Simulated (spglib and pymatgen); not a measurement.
## CaO2 in I4/mmm

Space group I4/mmm (No. 139); a = b = 3.280 Å, c = 6.715 Å, α = β = γ = 90.00°

```json
[
 {"atom": "Ca", "site": "2b", "symmetry": "4/mmm", "x": "0.0000", "y": "0.0000", "z": "0.5000"},
 {"atom": "O", "site": "4e", "symmetry": "4mm", "x": "0.0000", "y": "0.0000", "z": "0.1120"}
]
```

Describe the stacking of atomic layers parallel to (101) and the surface mesh of an ideal cut.

Surface mesh 3.280 Å × 4.081 Å, angle 113.7°, area 12.26 Å². The stacking repeats (up to a lateral shift) every 2.947 Å. Layers (atoms within 0.1 Å grouped), per mesh:

```csv
layer,height (Å),atoms,gap to next (Å)
1,0.00,Ca,1.14
2,1.14,O,0.66
3,1.80,O,1.14
```

Coordinates from mp-634859 of the Materials Project (computed, not measured). (spglib and pymatgen; tolerance 0.01 Å.)
